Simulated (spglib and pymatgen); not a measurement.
Simulated powder pattern, Cu Kα1, λ = 1.54056 Å (kinematic, ideal powder, no thermal factors, no anomalous dispersion; the 14 strongest lines at most, above 1 %, up to 2θ = 90°):

```json
[
 {"2θ (°)": "30.51", "I/Imax (%)": "24"},
 {"2θ (°)": "31.29", "I/Imax (%)": "100"},
 {"2θ (°)": "34.31", "I/Imax (%)": "24"},
 {"2θ (°)": "39.89", "I/Imax (%)": "25"},
 {"2θ (°)": "39.95", "I/Imax (%)": "25"},
 {"2θ (°)": "42.60", "I/Imax (%)": "13"},
 {"2θ (°)": "47.03", "I/Imax (%)": "13"},
 {"2θ (°)": "51.09", "I/Imax (%)": "11"},
 {"2θ (°)": "53.61", "I/Imax (%)": "13"},
 {"2θ (°)": "57.73", "I/Imax (%)": "16"},
 {"2θ (°)": "59.78", "I/Imax (%)": "9.3"},
 {"2θ (°)": "63.37", "I/Imax (%)": "10"},
 {"2θ (°)": "67.09", "I/Imax (%)": "11"},
 {"2θ (°)": "67.18", "I/Imax (%)": "11"}
]
```

### Question
To which candidate does the pattern belong?
(A) EuSnHg, P6₃mc (No. 186), a = b = 4.9277 Å, c = 7.9310 Å, α = β = 90.00°, γ = 120.00°
(B) Sr(CuSn)2, C2/m (No. 12), a = 11.3039 Å, b = 4.3119 Å, c = 4.8225 Å, α = γ = 90.00°, β = 108.11°
(C) EuSnP, P4/nmm, origin choice 1 (No. 129), a = b = 4.2822 Å, c = 8.7301 Å, α = β = γ = 90.00°
(D) EuCuSn2, Cmcm (No. 63), a = 4.5166 Å, b = 19.2204 Å, c = 4.5100 Å, α = β = γ = 90.00°

### Answer
D, EuCuSn2, Cmcm (No. 63), a = 4.5166 Å, b = 19.2204 Å, c = 4.5100 Å, α = β = γ = 90.00°

Other candidates: EuSnP, DFT-relaxed, Materials Project mp-19794; Sr(CuSn)2, DFT-relaxed, Materials Project mp-1068891; EuSnHg, DFT-relaxed, Materials Project mp-1018701.

Structure: Materials Project mp-13045, relaxed with DFT. Worked out with spglib and pymatgen to 0.01 Å.
